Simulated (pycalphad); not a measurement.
Source of the numbers: pycalphad with the COST 507 light-alloy database (1999); pressure 1 atm. The database dates from 1999; later assessments differ in places, in temperatures and in the compounds included.

Q: How does the equilibrium phase assembly of Zr-2.88Sn (at.%) change on cooling from 1727 °C to 227 °C?

A: 
| T (°C) | phases above | phases below |
|---|---|---|
| 969.6 | BCC_A2 | BCC_A2 + HCP_A3 |
| 907.2 | BCC_A2 + HCP_A3 | HCP_A3 |
| 808.7 | HCP_A3 | HCP_A3 + SNZR4 |
Changes were sought between steps of 50 K, so a narrower field can be missed. At the top of the range, 1727 °C, the alloy is not yet fully liquid: it holds BCC_A2.

Database names, with the compositions (at.%) that they take in these runs: SNZR4: Zr 80 Sn 20. BCC_A2 is bcc; HCP_A3 is hcp.
